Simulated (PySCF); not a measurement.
Gas-phase reaction: 4 SiHF + H₂ → SiF₄ + c-Si₃H₆

Computed with PySCF (xtb for GFN2) and rigid-rotor harmonic-oscillator thermochemistry at 1 bar. † marks an energy on the PBE0/def2-TZVP geometry and frequencies; other levels use their own. MP2 and CCSD(T) freeze the core. 6-31G* has spherical d functions here. All species are closed-shell singlets. B3LYP is the form with VWN-RPA correlation. SiHF, c-Si₃H₆: computed as isolated molecules; such fragments, hydroxides, amides, oligomers or adducts are transient or little studied in the gas. MP2 isn't extrapolated to the basis-set limit; its ΔH°(298 K) is -745.7 kJ in def2-SVP and -770.2 kJ in def2-TZVPP. CCSD(T) isn't extrapolated to the basis-set limit; its ΔH°(298 K) is -685.1 kJ in def2-SVP and -722.9 kJ in def2-TZVPP. The harmonic model lacks anharmonicity and excited electronic states, which grow with temperature; levels with a mode under 35 cm⁻¹ are left out.

| level | ΔE electronic, kJ | ΔH°(298 K), kJ | ΔS°(298 K), J/K | ΔG°(1200 K), kJ |
|---|---|---|---|---|
| B3LYP/6-31G* | -720 | -686 | -498 | -103 |
| B3LYP/def2-TZVP† | -699 | -666 | -495 | -86 |
| CCSD(T)/def2-SVP† | -718 | -685 | -495 | -105 |
| CCSD(T)/def2-TZVPP† | -756 | -723 | -495 | -143 |
| GFN2-xTB | -452 | -424 | -473 | 127 |
| HF/def2-TZVP† | -724 | -691 | -495 | -111 |
| M06-2X/def2-TZVP† | -757 | -725 | -495 | -144 |
| MP2/def2-SVP† | -779 | -746 | -495 | -165 |
| MP2/def2-TZVPP† | -803 | -770 | -495 | -190 |
| PBE0/def2-QZVP† | -810 | -777 | -495 | -197 |
| ωB97M-V/def2-TZVP† | -724 | -691 | -495 | -110 |
ΔH° is lowest at PBE0/def2-QZVP† and highest at GFN2-xTB. No reference value is set beside these.
